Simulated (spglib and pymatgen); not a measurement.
Na₃Pd: one structure

An unreduced description of a crystal follows.

```cif
data_Na3Pd
_chemical_formula_sum 'Na3 Pd1'
_space_group_name_H-M_alt 'P 1'
_space_group_IT_number 1
_cell_length_a 5.37990
_cell_length_b 5.37990
_cell_length_c 9.65427
_cell_angle_alpha 26.201
_cell_angle_beta 117.564
_cell_angle_gamma 102.724
loop_
_space_group_symop_operation_xyz
  'x, y, z'
loop_
_atom_site_label
_atom_site_type_symbol
_atom_site_fract_x
_atom_site_fract_y
_atom_site_fract_z
_atom_site_occupancy
Na1 Na 0.12509 0.55007 0.46356 1
Na2 Na 0.62509 0.05007 0.46356 1
Na3 Na 0.37509 0.30007 0.96356 1
Pd1 Pd 0.87509 0.80007 0.96356 1
```

**Question.** Reduce this cell to its standard setting and name the space group.

**Answer.** Tetragonal, point group 4/mmm, Pearson symbol tI8; the primitive cell holds 4 atoms. Sites, in one of the equivalent choices of origin:

Space group I4/mmm (No. 139); a = 4.751 Å, b = 4.751 Å, c = 8.405 Å, α = 90.00°, β = 90.00°, γ = 90.00°

```csv
atom,site,symmetry,x,y,z
Na,4d,-4m2,0.0000,0.5000,0.2500
Na,2b,4/mmm,0.0000,0.0000,0.5000
Pd,2a,4/mmm,0.0000,0.0000,0.0000
```

Coordinates from mp-1186067 of the Materials Project (computed, not measured). Analysis: spglib and pymatgen, 0.01 Å.
